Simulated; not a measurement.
Data:

```
CELL_PARAMETERS angstrom
      4.51335     0.00000     0.00000
     -2.25667     3.90867     0.00000
      0.00000     0.00000     5.37160
ATOMIC_POSITIONS crystal
  Ge 0.33333 0.66667 0.25000
  Ge 0.66667 0.33333 0.75000
  Ti 0.00000 0.00000 0.00000
  Ti 0.00000 0.00000 0.50000
  Ti 0.33333 0.66667 0.75000
  Ti 0.66667 0.33333 0.25000
```

Q: Determine the space group and list the independent atoms.

A: Hexagonal, point group 6/mmm, Pearson symbol hP6; the primitive cell holds 6 atoms. Sites, in one of the equivalent choices of origin:

Space group P6₃/mmc (No. 194); a = b = 4.513 Å, c = 5.372 Å, α = β = 90.00°, γ = 120.00°

| atom | site | symmetry | x | y | z |
|---|---|---|---|---|---|
| Ge | 2c | -6m2 | 0.3333 | 0.6667 | 0.2500 |
| Ti | 2a | -3m. | 0.0000 | 0.0000 | 0.0000 |
| Ti | 2d | -6m2 | 0.6667 | 0.3333 | 0.2500 |

Cell and atoms are relaxed ones (PBE, not spin-polarised, no dispersion term). The cell is a decorated prototype, which may or may not be a known phase. Worked out with spglib and pymatgen to 0.01 Å.
